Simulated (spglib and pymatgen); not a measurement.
## Na2Ga2Se3 in C2/m

Space group C2/m (No. 12); a = 6.8604 Å, b = 11.8873 Å, c = 8.5827 Å, α = 90.00°, β = 105.47°, γ = 90.00°

```json
[
 {"atom": "Na", "site": "4g", "symmetry": "2", "x": "0.0000", "y": "0.3357", "z": "0.0000"},
 {"atom": "Na", "site": "2a", "symmetry": "2/m", "x": "0.0000", "y": "0.0000", "z": "0.0000"},
 {"atom": "Na", "site": "2d", "symmetry": "2/m", "x": "0.0000", "y": "0.5000", "z": "0.5000"},
 {"atom": "Ga", "site": "8j", "symmetry": "1", "x": "0.0480", "y": "0.1668", "z": "0.6455"},
 {"atom": "Se", "site": "8j", "symmetry": "1", "x": "0.2429", "y": "0.1698", "z": "0.2371"},
 {"atom": "Se", "site": "4i", "symmetry": "m", "x": "0.2527", "y": "0.5000", "z": "0.2368"}
]
```

Expand the sites to the full conventional cell.

28 atoms, in fractional coordinates:

```tsv
atom	x	y	z
Na	0.0000	0.3357	0.0000
Na	0.0000	0.6643	0.0000
Na	0.5000	0.1643	0.0000
Na	0.5000	0.8357	0.0000
Na	0.0000	0.0000	0.0000
Na	0.5000	0.5000	0.0000
Na	0.0000	0.5000	0.5000
Na	0.5000	0.0000	0.5000
Ga	0.0480	0.1668	0.6455
Ga	0.0480	0.8332	0.6455
Ga	0.4520	0.3332	0.3545
Ga	0.4520	0.6668	0.3545
Ga	0.5480	0.3332	0.6455
Ga	0.5480	0.6668	0.6455
Ga	0.9520	0.1668	0.3545
Ga	0.9520	0.8332	0.3545
Se	0.2429	0.1698	0.2371
Se	0.2429	0.8302	0.2371
Se	0.2571	0.3302	0.7629
Se	0.2571	0.6698	0.7629
Se	0.7429	0.3302	0.2371
Se	0.7429	0.6698	0.2371
Se	0.7571	0.1698	0.7629
Se	0.7571	0.8302	0.7629
Se	0.2473	0.0000	0.7632
Se	0.2527	0.5000	0.2368
Se	0.7473	0.5000	0.7632
Se	0.7527	0.0000	0.2368
```

Coordinates from mp-1173753 of the Materials Project (computed, not measured). Analysis: spglib and pymatgen, 0.01 Å.
